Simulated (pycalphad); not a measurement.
# Effect of Sn content in Al-Zn-Sn

All values are pycalphad results on the COST 507 light-alloy database (1999) (1 atm), not direct measurements. The database dates from 1999; later assessments differ in places, in temperatures and in the compounds included. Amounts are mole fractions of atoms.

Task: One of these alloys has its liquidus at 634 °C, its solidus at 218 °C, and holds FCC_A1 0.96, LIQUID 0.04 at 227 °C. Which?
A) Al-1.57Zn-14.83Sn (at.%)
B) Al-1.57Zn-3.71Sn (at.%)
C) Al-1.57Zn-11.12Sn (at.%)

Result: B, Al-1.57Zn-3.71Sn (at.%). The others: Al-1.57Zn-11.12Sn (at.%), liquidus 607, solidus 217; Al-1.57Zn-14.83Sn (at.%), liquidus 599, solidus 217

FCC_A1 is fcc.
